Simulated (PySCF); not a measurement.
C₃H₇BO₂, SMILES COB1CCO1. Atoms are numbered in the order given.

```xyz
13

C      2.3752     0.0125    -0.1380
O      1.2404     0.0925     0.6974
B     -0.0130     0.0241     0.2169
C     -0.7617    -0.1422    -1.1831
C     -1.9704    -0.0481    -0.2244
O     -1.1558     0.0965     0.9765
H      3.0012    -0.8402     0.1712
H      2.1007    -0.1170    -1.1986
H      2.9730     0.9329    -0.0380
H     -0.6562    -1.1025    -1.7087
H     -0.6766     0.6794    -1.9094
H     -2.6166     0.8340    -0.3601
H     -2.5961    -0.9528    -0.1588
```

Coordinates come from a B3LYP-D3(BJ)/def2-SVP optimisation. This is a generated structure with no PubChem entry under its InChIKey; it may be hypothetical. Other conformers were not sampled.

Calculation: B3LYP/pcSseg-1 in PySCF.

GIAO shieldings, no solvent; atoms alike by connectivity are averaged. δ = σ(ref) − σ: ¹³C against TMS (σ = 181.3 ppm); ¹⁷O against H2O (σ = 333.8 ppm); ¹¹B against BF3 (σ = 86.3 ppm); ¹H against TMS (σ = 31.68 ppm), references at their B3LYP-D3(BJ)/def2-TZVP geometries, non-relativistic.

```tsv
nucleus	atoms	count	δ (ppm)
¹³C	C5	1	69.9
¹³C	C1	1	57.2
¹³C	C4	1	15.5
¹⁷O	O6	1	201.5
¹⁷O	O2	1	116.4
¹¹B	B3	1	19.9
¹H	H12, H13	2	4.49
¹H	H7, H8, H9	3	4.08
¹H	H10, H11	2	1.79
```
